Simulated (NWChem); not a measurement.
```csv
,SMILES,formula,geometry optimised at
A,[CH3][Zn][NH2],CH5NZn,PBE0/def2-SVP
B,[CH3][Sn]([OH])([Cl])[Cl],CH4Cl2OSn,PBE0/def2-SVP
C,[I][Cd][SiH3],CdSiH3I,PBE0/def2-SVP
D,[N](=C=O)[SnH3],CH3NOSn,PBE-D3(BJ)/def2-SVP
```

### Question
Rank by dipole moment, lowest first, as NWChem gives it at M05-2X/def2-SVP; def2 core potentials past Kr. Flexible species stand in one conformer each, which need not be the lowest.

### Answer
A (1.05 D), B (2.07 D), C (2.84 D), D (3.94 D)
